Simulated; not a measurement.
# Magnetic state of CoPS3 from several starts, part 2 of 2

Does CoPS3 prefer parallel or opposed moments?

Plane-wave spin-polarised DFT; first run at PBE with U = 3.5 eV on Co d; each input names its own settings.

So far, largest site moment (μB): step 2 (start 1: ferro ++) 1.18; step 3 (run 2 (antiferro +−)) 1.05; step 4 (start 3: antiferro q=(0,1/2,0) +−−+) 1.23; step 5 (order 4, typed as antiferro q=(0,1/2,0) +−+−) 1.17; step 6 (start 5: ferro ++) 1.18.

In doubt: couplings from runs with rigid moments are approximate, which bears on exchange couplings and what follows from them.

## Step 7: Run 6 (antiferro +−)

An open shell under U can end in several orbital states, so this order is run again from the occupation matrices of the lowest run so far.

The input, input.yaml:

```yaml
crystal:
  lattice:
    - [2.885212, -4.996434, 0.0]
    - [2.885212, 4.996434, 0.0]
    - [-1.929469, 0.0, 6.582671]
  atoms:
    - { symbol: Co, position: [0.333284, 0.666716, 0.5], spin: 3.0 }
    - { symbol: Co, position: [0.666716, 0.333284, 0.5], spin: -3.0 }
    - { symbol: P, position: [0.055655, 0.055655, 0.664321] }
    - { symbol: P, position: [0.944345, 0.944345, 0.335679] }
    - { symbol: S, position: [0.0727, 0.427387, 0.717393] }
    - { symbol: S, position: [0.572613, 0.9273, 0.282607] }
    - { symbol: S, position: [0.2811, 0.2811, 0.281847] }
    - { symbol: S, position: [0.7189, 0.7189, 0.718153] }
    - { symbol: S, position: [0.427387, 0.0727, 0.717393] }
    - { symbol: S, position: [0.9273, 0.572613, 0.282607] }
magnetization:
  spin_polarized: true
kpoints:
  mp_grid: { grid: [6, 6, 6] }
hamiltonian:
  xc: pbe
  hubbard:
    occupation_matrices:
      a0_more:
        matrix:
          - [0.981, -0.0006, 0.0011, 0.0009, 0.0016]
          - [-0.0006, 0.8554, 0.0042, -0.0709, -0.0016]
          - [0.0011, 0.0042, 0.852, 0.0017, 0.0717]
          - [0.0009, -0.0709, 0.0017, 0.9247, -0.0027]
          - [0.0016, -0.0016, 0.0717, -0.0027, 0.9223]
      a0_less:
        matrix:
          - [0.9707, 0.0022, -0.0027, -0.0007, -0.0024]
          - [0.0022, 0.4378, -0.0011, -0.3408, -0.0007]
          - [-0.0027, -0.0011, 0.4372, 0.0008, 0.3419]
          - [-0.0007, -0.3408, 0.0008, 0.7175, 0.0022]
          - [-0.0024, -0.0007, 0.3419, 0.0022, 0.7202]
      a1_more:
        matrix:
          - [0.981, -0.0006, 0.0011, 0.0009, 0.0016]
          - [-0.0006, 0.8554, 0.0042, -0.0709, -0.0016]
          - [0.0011, 0.0042, 0.852, 0.0017, 0.0717]
          - [0.0009, -0.0709, 0.0017, 0.9247, -0.0027]
          - [0.0016, -0.0016, 0.0717, -0.0027, 0.9223]
      a1_less:
        matrix:
          - [0.9707, 0.0022, -0.0027, -0.0007, -0.0024]
          - [0.0022, 0.4378, -0.0011, -0.3408, -0.0007]
          - [-0.0027, -0.0011, 0.4372, 0.0008, 0.3419]
          - [-0.0007, -0.3408, 0.0008, 0.7175, 0.0022]
          - [-0.0024, -0.0007, 0.3419, 0.0022, 0.7202]
    sites:
      - { site: 0, l: d, u_eff: 3.5, starting_ns: [{ spin: up, occupation_matrix: a0_more }, { spin: down, occupation_matrix: a0_less }] }
      - { site: 1, l: d, u_eff: 3.5, starting_ns: [{ spin: up, occupation_matrix: a1_less }, { spin: down, occupation_matrix: a1_more }] }
scf:
  occupations: { method: fermi_dirac, width: 0.02 }
  lower_state_search: "off"
checkpoint:
  write: ground.run
  compress: false
  write_wavefunctions: false
  write_every: 100000
```

Launch:

```console
> dft run input.yaml --threads 4 --pin off --max-ram 15360MiB --backend cpu --events-out ev --progress --plain --runs-dir out
```

Elapsed: 4.4 min, on 4 threads of Arm Neoverse V1, shared host; peak memory 1.9 GiB; 17 min of CPU time.

The program warns that the typed orbital occupations were not kept in this run.

The run ends antiferromagnetic, with moments up to 1.06 μB, 24.6 meV an atom above the first run in free energy.

It lies 0.240 meV an atom below the earlier run of this order.

## Step 8: Ranking

Lowest of the starts tried; no proof of the ground state. Ranking, by row:

| typed order | final state | order kept | energy over the lowest (meV an atom) | energy (meV a magnetic atom) | largest moment (μB) | net moment (μB a cell) | atoms |
| --- | --- | --- | --- | --- | --- | --- | --- |
| antiferro q=(0,1/2,0) +--+ | antiferromagnetic | yes | 0 | 0 | 1.227 | 0 | 20 |
| ferro ++ | ferromagnetic | yes | 2.156 | 10.78 | 1.182 | 2 | 10 |
| antiferro +- | antiferromagnetic | yes | 26.75 | 133.7 | 1.061 | 0 | 10 |
| antiferro q=(0,1/2,0) +-+- | antiferromagnetic | yes | 33.93 | 169.7 | 1.169 | 0 | 20 |

## Step 9: Against a Heisenberg model

Couplings from a run on the lowest state (rigid moments), for some of the shells:

| pair | distance (Å) | mean J (meV) | range within the shell (meV) |
| --- | --- | --- | --- |
| Co–Co | 3.33 | -3.01 | 0.24 |
| Co–Co | 5.77 | -0.639 | 0.32 |
| Co–Co | 6.66 | 16.6 | 1.9 |
| Co–Co | 6.86 | -0.0233 | 0.018 |
| Co–Co | 7.62 | 0.283 | 0.16 |
| Co–Co | 8.32 | 0.0921 | 0.11 |
| Co–Co | 8.81 | -0.209 | 0.31 |
| Co–Co | 9.56 | 0.0306 | 0.050 |

With E = −Σ J e·e over ordered pairs, summed pair by pair out to 11.54 Å, the orders cost (meV a magnetic atom):

| typed order | self-consistent | from the couplings |
| --- | --- | --- |
| antiferro q=(0,1/2,0) +--+ | 0.0 | 0.0 |
| ferro ++ | 10.8 | 13.4 |
| antiferro +- | 133.7 | 94.7 |
| antiferro q=(0,1/2,0) +-+- | 169.7 | 106.8 |

## Step 10: What came out

```json
{
 "lowest state found": "antiferromagnetic (typed antiferro q=(0,1/2,0) +−−+)",
 "largest site moment in that state": "1.23 μB",
 "net moment a cell in that state": "0 μB",
 "next state": "ferromagnetic, 10.8 meV a magnetic atom higher"
}
```

**Reading.** Of the runs that finished, the antiferromagnetic state from the start «antiferro q=(0,1/2,0) +−−+» lies lowest, with moments up to 1.23 μB, 11 meV a magnetic atom below the next, a ferromagnetic state. A coupling run on the lowest state with moments reads a negative rotation (-8.2 meV a cell at q = (0.00, 0.00, -0.50) of its cell, a point of a coarse mesh), so another order, collinear or not, may lie lower; for orders in the ranking the self-consistent energies outweigh this reading. Some runs did not keep the orbital occupations they were started from; how far that moves their energies was not tested. The couplings rank the orders as the self-consistent runs do; the largest miss is 62.9 meV, on an order at 170 meV.

**Limits.** Only free energies at a smearing of 0.02 eV are compared; with states at the Fermi level the differences shift at zero width. Only the starts of this study were tried, which is no proof of the ground state: further patterns and wavevectors are not in the ranking. Computed site moments are spin alone, inside a sphere; measured ones hold the orbital part as well. The cell is a computed entry of a database, at its computed volume; whether it is the phase that this substance takes at low temperature was not checked, so the results belong to this structure alone. The program's own search for lower states was off in the run that this rests on. This state has no gap, for one spin at least. Whether the real crystal is a metal was not checked: correlation or a distortion that this level or cell lacks can open a gap in such compounds, and a U can create order in a metal.

Comparison with the measured values:

| quantity | measured | PBE with U = 3.5 eV on Co d |
| --- | --- | --- |
| moment (Co) (μB) | 3.5 | 1.23 (-64.9 %) |

Measured values from arxiv:1706.07989 (2017).

**Verdict.** The moment is off by -64.9 %. No cell relaxation is part of this session.

[Logs and program files are shortened in this print: banners, set-up blocks, solver, clock and traceback lines can be left out without a mark of their own.]

[Logs are printed without paths, hosts, clocks, repeated set-up lines and the standing remarks that a program may print on its own settings, such as how far it seeks lower states.]

[Hosts, paths, dates, database ids (printed as entryN), source tags and the programs' standing remarks are cut or masked in the printed files.]

[Where a cell is said to come from a database of computed structures, the database is the Materials Project.]
